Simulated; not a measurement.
Input and output of a self-consistent single point for Ta3N (P1, 8 atoms in the cell) (unnamed code).

Computed with PBE (plane waves, PAW; the unnamed code).

```
CELL_PARAMETERS angstrom
      5.11342     0.00000     0.00000
      0.00000     5.11342     0.00000
      0.00000     0.00000     5.11342
ATOMIC_POSITIONS crystal
  Ta 0.25237 0.99798 0.49937
  Ta 0.74711 0.98459 0.51074
  Ta 0.99670 0.51888 0.24820
  Ta 0.99687 0.49918 0.74657
  Ta 0.49697 0.23739 0.00822
  Ta 0.50349 0.75626 0.99350
  N  0.99117 0.00188 0.99762
  N  0.51532 0.50384 0.49578
```

Reference input (self-consistent single point, DFT, PBE, plane waves, default PAW files): kpoints.mp_grid.grid = 4 4 4; hamiltonian.xc = pbe; hamiltonian.pseudopotentials = {kind: paw} (the program's default PAW files); scf.occupations.method = methfessel_paxton; scf.occupations.width = 0.2 eV. This run's input differs from it in these lines:

```diff
@@ -24,4 +24,4 @@
   occupations:
-    method: methfessel_paxton
-    width: 0.2
+    method: fermi_dirac
+    width: 0.05
 output:
```

Log, with long lists cut:

```
SCF iter   1: F=—  HF=-60354.219550 eV  |F-HF|=—  |Δ(HF+E_count)|=         —  Δρ=9.38e-3  dr2=1.67e-1  ethr=1.77e-3  ⟨swp⟩=5.7  Hψ=7612  notcnv=0  defer=4
all-band conjugate gradients solve this SCF's bands
preconditioner: auto → Kerker (q_TF=auto, 2.545 Å⁻¹)
SCF iter   2: F=—  HF=-60354.184928 eV  |F-HF|=—  |Δ(HF+E_count)|=   3.46e-2  Δρ=5.45e-3  dr2=5.92e-2  ethr=1.90e-4  ⟨swp⟩=1.4  Hψ=2227  notcnv=0  defer=17
SCF iter   3: F=—  HF=-60354.165686 eV  |F-HF|=—  |Δ(HF+E_count)|=   1.92e-2  Δρ=6.84e-4  dr2=6.87e-4  ethr=6.72e-5  ⟨swp⟩=2.2  Hψ=2662  notcnv=0  defer=17
SCF iter   4: F=—  HF=-60354.165575 eV  |F-HF|=—  |Δ(HF+E_count)|=   1.11e-4  Δρ=1.89e-4  dr2=4.16e-5  ethr=7.81e-7  ⟨swp⟩=2.4  Hψ=3233  notcnv=0  defer=17
SCF iter   5: F=—  HF=-60354.165632 eV  |F-HF|=—  |Δ(HF+E_count)|=   5.70e-5  Δρ=2.68e-5  dr2=7.44e-7  ethr=4.72e-8  ⟨swp⟩=2.0  Hψ=2575  notcnv=0  defer=27
SCF iter   6: F=-60354.165632 eV  HF=-60354.165632 eV  |F-HF|=5.66e-9  |Δ(HF+E_count)|=   6.67e-8  Δρ=6.39e-6  dr2=4.71e-8  ethr=1.14e-10  ⟨swp⟩=11.1  Hψ=7910  notcnv=0
SCF 1 converged in 6 iterations: F = -60354.165632 eV  dr2 = 4.71e-8
Free energy (F): -60354.165632 eV
Internal energy: -60354.121722 eV  (E = F + TS)
E sigma→0 (E₀):  -60354.143677 eV
Entropy (-TS):   -0.043910 eV (-5.489 meV/atom)
Fermi energy:    16.085141 eV
--- Forces (eV/Å), atoms counted from 1 ---
  atom   1  Ta    -0.52233145     0.14282949     0.00216546
  atom   2  Ta     0.39998455     0.47431643    -0.20957598
  atom   3  Ta    -0.06871166    -0.51815995    -0.02311903
  atom   4  Ta     0.01652559    -0.28466214     0.21363060
  atom   5  Ta     0.12175200     1.77630837    -0.00104882
  atom   6  Ta    -0.12333393    -1.79795695     0.17564148
  atom   7  N     -0.18131844    -0.03723107    -0.08919336
  atom   8  N      0.35746319     0.24457715    -0.06852776
--- Stress (GPa, compression-positive) ---
      -12.863911      -0.502307      -0.270813
       -0.502307     -12.629692       0.148036
       -0.270813       0.148036     -13.435663
  P = ⅓ Tr σ = -12.9764 GPa (-129.764 kbar)
  The stress holds the Pulay correction. Without it, at fixed plane waves, as pw.x and ABINIT print it: P = -13.1600 GPa
```

The run converged in 6 iterations. Against the reference run the free energy falls by 3.2 meV/atom, the pressure moves little (-13.06 to -12.98 GPa) and the largest force goes from 1.798 to 1.811 eV/Å.

The starting cell was generated: these elements placed on a structure prototype, without a prior relaxation; it need not be a known phase or ordering of this composition. Its atoms were displaced at random. Spin polarisation is off. With a pressure of about -13 GPa the cell is away from its equilibrium volume at this level. Forces in this geometry exceed 1 eV/Å. The unnamed code's pressure includes its estimate of the finite-basis (Pulay) stress.

Keys are those of the unnamed code.
